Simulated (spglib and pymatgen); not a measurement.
RbMnSe$_{2}$: tetragonal, a = 4.0436 Å, b = 4.0436 Å, c = 14.1341 Å, α = 90.00°, β = 90.00°, γ = 90.00°.

Task: Compute d for (-1 2 1) and (310) and their interplanar angle.

Result: d(-1 2 1) = 1.794 Å, d(310) = 1.279 Å, angle between normals 98.1°; both lie in the zone [-1 3 -7].

Task: Give the spacings of the planes (1 -1 3) and (121) and the angle between them.

Result: d(1 -1 3) = 2.444 Å, d(121) = 1.794 Å, angle between normals 101.7°; both lie in the zone [-7 2 3].

Task: Give the spacings of the planes (100) and (021) and the angle between them.

Result: d(100) = 4.044 Å, d(021) = 2.001 Å, angle between normals 90.0°; both lie in the zone [0 -1 2].

Coordinates from mp-29744 of the Materials Project (computed, not measured). (spglib and pymatgen; tolerance 0.01 Å.)
